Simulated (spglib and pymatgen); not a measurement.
Simulated powder pattern, Fe Kα, λ = 1.93735 Å (kinematic, ideal powder, no thermal factors, no anomalous dispersion; the 14 strongest lines at most, above 1 %, up to 2θ = 90°):

| 2θ (°) | I/Imax (%) |
|---|---|
| 30.71 | 100 |
| 36.13 | 60 |
| 41.96 | 2.9 |
| 45.93 | 4.9 |
| 48.13 | 59 |
| 50.85 | 23 |
| 61.63 | 25 |
| 63.95 | 17 |
| 64.97 | 11 |
| 75.71 | 19 |
| 76.65 | 14 |
| 82.96 | 12 |
| 84.80 | 14 |
| 86.64 | 4.3 |

### Question
Which structure gives this pattern?
A. Na2TcF6, P-3m1 (No. 164), a = b = 5.5439 Å, c = 4.2139 Å, α = β = 90.00°, γ = 120.00°
B. Cs2TcF6, P-3m1 (No. 164), a = b = 6.2481 Å, c = 4.9652 Å, α = β = 90.00°, γ = 120.00°
C. CsPbF3, Pm-3m (No. 221), a = b = c = 4.8314 Å, α = β = γ = 90.00°
D. CsBrF, I4/mmm (No. 139), a = b = 4.3091 Å, c = 19.9457 Å, α = β = γ = 90.00°

### Answer
B, Cs2TcF6, P-3m1 (No. 164), a = b = 6.2481 Å, c = 4.9652 Å, α = β = 90.00°, γ = 120.00°

Other candidates: CsBrF, DFT-relaxed, Materials Project mp-22935; Na2TcF6, DFT-relaxed, Materials Project mp-1078535; CsPbF3, DFT-relaxed, Materials Project mp-5811.

Coordinates from mp-1079364 of the Materials Project (computed, not measured). (spglib and pymatgen; tolerance 0.01 Å.)
